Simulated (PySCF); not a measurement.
Computed IR spectrum (relative IR intensity) of a molecule C3H7FOSi. The structure is a stationary point at PBE0-D3(BJ)/def2-SVP. One conformer was computed; it need not be the lowest. Level of theory: PBE0-D3(BJ)/def2-SVP (PySCF). Frequencies are harmonic and unscaled.

```
ν (cm⁻¹)  relative intensity
--------  ------------------
90                       4.4
135                      3.2
196                      2.4
268                      4.3
365                       13
484                      4.3
557                      5.6
688                      2.5
722                      8.7
745                       16
878                       26
891                      100
937                       24
951                       26
1084                      49
1116                      28
1162                      18
1264                      13
1383                     7.7
1427                     3.3
1432                     2.4
1877                      92
2238                      46
2254                      47
2919                      51
3063                     2.4
```

Q: Pick the molecule that these values belong to.
A. C[SiH2][C@@H](F)C=O
B. F[C@]1([SiH3])CCO1
C. O[C@@H]1C[C@]1(F)[SiH3]
D. C=C[Si@H](F)CO

A: A, C[SiH2][C@@H](F)C=O
